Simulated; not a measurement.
C in P6/m

Space group P6/m (No. 175); a = b = 11.3029 Å, c = 2.4535 Å, α = β = 90.00°, γ = 120.00°

```
atom  site  symmetry       x       y       z
----  ----  --------  ------  ------  ------
C       6j       m..  0.0127  0.3675  0.0000
C       6j       m..  0.4091  0.1308  0.0000
C       6k       m..  0.4178  0.1979  0.5000
C       6k       m..  0.0851  0.3965  0.5000
```

Question: Expand the sites to the full conventional cell.

Answer: 24 atoms, in fractional coordinates:

```tsv
atom	x	y	z
C	0.0127	0.3675	0.0000
C	0.3548	0.9873	0.0000
C	0.3675	0.3548	0.0000
C	0.6325	0.6452	0.0000
C	0.6452	0.0127	0.0000
C	0.9873	0.6325	0.0000
C	0.1308	0.7217	0.0000
C	0.2783	0.4091	0.0000
C	0.4091	0.1308	0.0000
C	0.5909	0.8692	0.0000
C	0.7217	0.5909	0.0000
C	0.8692	0.2783	0.0000
C	0.1979	0.7801	0.5000
C	0.2199	0.4178	0.5000
C	0.4178	0.1979	0.5000
C	0.5822	0.8021	0.5000
C	0.7801	0.5822	0.5000
C	0.8021	0.2199	0.5000
C	0.0851	0.3965	0.5000
C	0.3114	0.9149	0.5000
C	0.3965	0.3114	0.5000
C	0.6035	0.6886	0.5000
C	0.6886	0.0851	0.5000
C	0.9149	0.6035	0.5000
```

The structure was relaxed: r2SCAN+D4, not spin-polarised. The cell is a decorated prototype, which may or may not be a known phase. Worked out with spglib and pymatgen to 0.01 Å.
